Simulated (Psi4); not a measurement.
cyanogen (C$_{2}$N$_{2}$), singlet, geometry from GFN2-xTB; B3LYP/cc-pVDZ (Psi4).

Here is a job for Psi4.
```
memory 2 GB

molecule {
0 1
  N    -0.00000000   -0.00000000   -1.83510915
  C    -0.00000000   -0.00000000   -0.68909940
  C     0.00000000    0.00000000    0.68909940
  N     0.00000000    0.00000000    1.83510915
}

set basis cc-pvdz

energy('b3lyp')
print_variables()
```

Problem. Predict the main parts of the log of this Psi4 run.

Solution. 
```
   => Loading Basis Set <=

    Name: CC-PVDZ
    Role: ORBITAL
    Keyword: BASIS

         ---------------------------------------------------------
                                   SCF
               by Justin Turney, Rob Parrish, Andy Simmonett
                          and Daniel G. A. Smith
                              RKS Reference
         ---------------------------------------------------------

  ==> Geometry <==

    Molecular point group: d2h
    Full point group: D_inf_h

    Geometry (in Angstrom), charge = 0, multiplicity = 1:

       Center              X                  Y                   Z               Mass
    ------------   -----------------  -----------------  -----------------  -----------------
         N            0.000000000000     0.000000000000    -1.835109150000    14.003074004430
         C            0.000000000000     0.000000000000    -0.689099400000    12.000000000000
         C            0.000000000000     0.000000000000     0.689099400000    12.000000000000
         N            0.000000000000     0.000000000000     1.835109150000    14.003074004430

  Running in d2h symmetry.

  Rotational constants: A = ************  B =      0.15947  C =      0.15947 [cm^-1]
  Rotational constants: A = ************  B =   4780.76932  C =   4780.76932 [MHz]
  Nuclear repulsion =   77.284912305659105

  Charge       = 0
  Multiplicity = 1
  Electrons    = 26
  Nalpha       = 13
  Nbeta        = 13

  ==> Algorithm <==

  SCF Algorithm Type is DF.
  DIIS enabled.
  MOM disabled.
  Fractional occupation disabled.
  Guess Type is SAD.
  Energy threshold   = 1.00e-06
  Density threshold  = 1.00e-06
  Integral threshold = 1.00e-12

  ==> Primary Basis <==

  Basis Set: CC-PVDZ
    Blend: CC-PVDZ
    Number of shells: 24
    Number of basis functions: 56
    Number of Cartesian functions: 60
    Spherical Harmonics?: true
    Max angular momentum: 2

  ==> DFT Potential <==

   => LibXC <=

    Version 7.1.2
    S. Lehtola, C. Steigemann, M. J. T. Oliveira, and M. A. L. Marques,  SoftwareX 7, 1–5 (2018) (10.1016/j.softx.2017.11.002)

   => Composite Functional: B3LYP <=

    B3LYP Hyb-GGA Exchange-Correlation Functional

    P. J. Stephens, F. J. Devlin, C. F. Chabalowski, and M. J. Frisch,  J. Phys. Chem. 98, 11623 (1994) (10.1021/j100096a001)

    Deriv               =              1
    GGA                 =           TRUE
    Meta                =          FALSE

    Exchange Hybrid     =           TRUE
[...]
   @DF-RKS iter   5:  -185.66698835381209   -8.47377e-04   3.55799e-05 DIIS
   @DF-RKS iter   6:  -185.66698858883848   -2.35026e-07   1.66095e-05 DIIS
   @DF-RKS iter   7:  -185.66698865276803   -6.39295e-08   2.07788e-07 DIIS
  Energy and wave function converged.

  ==> Post-Iterations <==

   Electrons on quadrature grid:
      Ntotal   =   25.9999994665 ; deviation = -5.335e-07

    Orbital Energies [Eh]
    ---------------------

    Doubly Occupied:

[...]
       1B3g   -0.374494

    Virtual:

[...]
      14B1u    3.086460

    Final Occupation by Irrep:
             Ag   B1g   B2g   B3g    Au   B1u   B2u   B3u
    DOCC [     5,    0,    1,    1,    0,    4,    1,    1 ]
    NA   [     5,    0,    1,    1,    0,    4,    1,    1 ]
    NB   [     5,    0,    1,    1,    0,    4,    1,    1 ]

  @DF-RKS Final Energy:  -185.66698865276803

   => Energetics <=

    Nuclear Repulsion Energy =             77.2849123056591054
    One-Electron Energy =                -402.3748076390767210
    Two-Electron Energy =                 159.2659779725732108
    DFT Exchange-Correlation Energy =     -19.8430712919235823
    Empirical Dispersion Energy =           0.0000000000000000
    VV10 Nonlocal Energy =                  0.0000000000000000
    Total Energy =                       -185.6669886527680262

Computation Completed

Properties will be evaluated at   0.000000,   0.000000,   0.000000 [a0]

Properties computed using the SCF density matrix

 Multipole Moments:

 ------------------------------------------------------------------------------------
     Multipole            Electronic (a.u.)      Nuclear  (a.u.)        Total (a.u.)
 ------------------------------------------------------------------------------------

 L = 1.  Multiply by 2.5417464519 to convert [e a0] to [Debye]
 Dipole X            :          0.0000000            0.0000000            0.0000000
 Dipole Y            :          0.0000000            0.0000000            0.0000000
 Dipole Z            :          0.0000000            0.0000000            0.0000000
 Magnitude           :                                                    0.0000000

 ------------------------------------------------------------------------------------

  Variable Map:
  ----------------------------------------------------------------------------
[...]
  Array Variable Map:
  ----------------------------------------------------------------------------
[...]
[...]
```
